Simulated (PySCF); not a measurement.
Gas-phase reaction: 2 SiOCl₂ → 2 SiCl + O₂ + 2 Cl

Energies from PySCF (xtb for GFN2), thermal terms from the rigid-rotor harmonic-oscillator model, ideal gas at 1 bar. † marks an energy on the PBE0/def2-TZVP geometry and frequencies; other levels use their own. MP2 and CCSD(T) freeze the core. Open shells (unrestricted): SiCl (multiplicity 2, electronic degeneracy 4), O₂ (multiplicity 3), Cl (multiplicity 2, electronic degeneracy 6); the rest are closed-shell singlets. GFN2 has no spin-polarisation term. Spin-orbit splitting is ignored; it lowers the true energy and changes the entropy of SiCl, Cl. SiOCl₂: computed as isolated molecules; such fragments, hydroxides, amides, oligomers or adducts are transient or little studied in the gas. MP2 isn't extrapolated to the basis-set limit; its ΔH°(298 K) is 1358.7 kJ in def2-SVP and 1527.0 kJ in def2-TZVPP. CCSD(T) isn't extrapolated to the basis-set limit; its ΔH°(298 K) is 1255.8 kJ in def2-SVP and 1407.0 kJ in def2-TZVPP. The harmonic model lacks anharmonicity and excited electronic states, which grow with temperature; levels with a mode under 35 cm⁻¹ are left out.

```json
[
 {"level": "BLYP/def2-TZVP†", "ΔE electronic, kJ": "1348", "ΔH°(298 K), kJ": "1337", "ΔS°(298 K), J/K": "416", "ΔG°(1000 K), kJ": "921"},
 {"level": "CCSD(T)/def2-SVP†", "ΔE electronic, kJ": "1267", "ΔH°(298 K), kJ": "1256", "ΔS°(298 K), J/K": "416", "ΔG°(1000 K), kJ": "840"},
 {"level": "CCSD(T)/def2-TZVPP†", "ΔE electronic, kJ": "1419", "ΔH°(298 K), kJ": "1407", "ΔS°(298 K), J/K": "416", "ΔG°(1000 K), kJ": "992"},
 {"level": "GFN2-xTB", "ΔE electronic, kJ": "1901", "ΔH°(298 K), kJ": "1887", "ΔS°(298 K), J/K": "412", "ΔG°(1000 K), kJ": "1475"},
 {"level": "M06-2X/def2-TZVP†", "ΔE electronic, kJ": "1438", "ΔH°(298 K), kJ": "1426", "ΔS°(298 K), J/K": "416", "ΔG°(1000 K), kJ": "1011"},
 {"level": "MP2/def2-SVP†", "ΔE electronic, kJ": "1370", "ΔH°(298 K), kJ": "1359", "ΔS°(298 K), J/K": "416", "ΔG°(1000 K), kJ": "943"},
 {"level": "PBE/def2-TZVP†", "ΔE electronic, kJ": "1412", "ΔH°(298 K), kJ": "1401", "ΔS°(298 K), J/K": "416", "ΔG°(1000 K), kJ": "985"},
 {"level": "PBE0/def2-QZVP†", "ΔE electronic, kJ": "1404", "ΔH°(298 K), kJ": "1393", "ΔS°(298 K), J/K": "416", "ΔG°(1000 K), kJ": "977"},
 {"level": "PBE0/def2-TZVP", "ΔE electronic, kJ": "1398", "ΔH°(298 K), kJ": "1386", "ΔS°(298 K), J/K": "416", "ΔG°(1000 K), kJ": "971"},
 {"level": "ωB97M-V/def2-TZVP†", "ΔE electronic, kJ": "1451", "ΔH°(298 K), kJ": "1439", "ΔS°(298 K), J/K": "416", "ΔG°(1000 K), kJ": "1024"},
 {"level": "ωB97X-V/def2-TZVP†", "ΔE electronic, kJ": "1430", "ΔH°(298 K), kJ": "1418", "ΔS°(298 K), J/K": "416", "ΔG°(1000 K), kJ": "1003"}
]
```
ΔH° is lowest at CCSD(T)/def2-SVP† and highest at GFN2-xTB. No reference value is set beside these.
